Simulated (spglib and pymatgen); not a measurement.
An unreduced description of a crystal follows.

```
CELL_PARAMETERS angstrom
     -4.09556    -1.81320   -14.33108
     -3.81937    -3.62639    14.33108
     -4.09556     1.81320   -14.33108
ATOMIC_POSITIONS crystal
  P  0.10084 0.15066 0.98472
  P  0.68044 0.69666 0.65632
  P  0.95784 0.17836 0.89712
  P  0.91934 0.02566 0.55322
  P  0.66424 0.27606 0.79892
  P  0.86194 0.82166 0.08782
  P  0.82344 0.66896 0.74392
  P  0.11704 0.57126 0.84212
  Zr 0.25614 0.23496 0.30862
  Zr 0.29334 0.45246 0.78082
  Zr 0.48234 0.03646 0.13782
  Zr 0.89064 0.42366 0.32052
  Zr 0.55334 0.76516 0.66622
  Zr 0.29894 0.81086 0.50322
  Zr 0.00574 0.50346 0.59522
  Zr 0.58104 0.07326 0.31012
  Zr 0.20024 0.77406 0.33092
  Zr 0.52514 0.61236 0.33242
  Zr 0.89064 0.92366 0.32052
  Zr 0.48794 0.39486 0.86022
  Zr 0.77554 0.34386 0.04582
  Zr 0.22794 0.08216 0.97482
```

What is the symmetry of this crystal? Give space group, standard cell and sites.

Monoclinic, point group 2/m, Pearson symbol mS44; the primitive cell holds 22 atoms. Sites, in one of the equivalent choices of origin:

Space group C2/m (No. 12); a = 15.8299 Å, b = 3.6264 Å, c = 14.8313 Å, α = γ = 90.00°, β = 104.92°

| atom | site | symmetry | x | y | z |
|---|---|---|---|---|---|
| Zr | 4i | m | 0.3400 | 0.0000 | 0.0304 |
| Zr | 4i | m | 0.0042 | 0.0000 | 0.6669 |
| Zr | 4i | m | 0.1768 | 0.0000 | 0.5423 |
| Zr | 4i | m | 0.0685 | 0.5000 | 0.1658 |
| Zr | 2a | 2/m | 0.0000 | 0.0000 | 0.0000 |
| Zr | 4i | m | 0.2955 | 0.5000 | 0.2038 |
| Zr | 4i | m | 0.1949 | 0.0000 | 0.3100 |
| Zr | 2d | 2/m | 0.0000 | 0.5000 | 0.5000 |
| P | 4i | m | 0.3740 | 0.0000 | 0.6004 |
| P | 4i | m | 0.0628 | 0.0000 | 0.8526 |
| P | 4i | m | 0.3693 | 0.0000 | 0.3406 |
| P | 4i | m | 0.1781 | 0.0000 | 0.1109 |

Coordinates from mp-583740 of the Materials Project (computed, not measured). Worked out with spglib and pymatgen to 0.01 Å.
